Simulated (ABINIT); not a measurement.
Parameter sweep on Mg₂Sn (Fm-3m, 3 atoms in the cell)

```
CELL_PARAMETERS angstrom
      0.00000     3.35480     3.35480
      3.35480     0.00000     3.35480
      3.35480     3.35480     0.00000
ATOMIC_POSITIONS crystal
  Mg 0.25000 0.25000 0.25000
  Mg 0.75000 0.75000 0.75000
  Sn 0.00000 0.00000 0.00000
```

Base run A: PBE, norm-conserving pseudopotentials (PseudoDojo nc-sr-05 PBE standard) (ABINIT 10.0.3), self-consistent single point.

Its settings: pseudos = [Mg.upf, Sn.upf]; ecut = 42 Ha; ixc = 11; occopt = 6; tsmear = 0.05 eV; ngkpt = 5 5 5; nshiftk = 1; shiftk = 0.5 0.5 0.5; potentials = PseudoDojo nc-sr-05 PBE standard; nband = 23; kptopt = 1; nstep = 80; tolvrs = 1e-11.

The starting cell comes from a database of computed structures (which also holds hypothetical and non-ambient phases and stackings), without a prior relaxation at this level. Its lattice was rescaled by a random factor within 2.5 % of one. The shifted mesh does not hold Γ, so a gap read on it misses any band edge there.

ΔF is the free energy per atom less that of run A. 

```tsv
run	ecutsm	ΔF (meV/atom)	pressure (GPa)	gap on the mesh (eV)
A	default	0.00	2.12	0.225
B	0.1 Ha	0.00	2.14	0.225
C	0.25 Ha	0.01	2.14	0.225
D	0.5 Ha	0.03	2.14	0.225
E	1 Ha	0.07	2.14	0.225
```

Run E against A: The free energy is nearly the same (within 1 meV/atom), the pressure moves little (2.12 to 2.14 GPa) and the gap on the mesh stays at 0.225 eV.
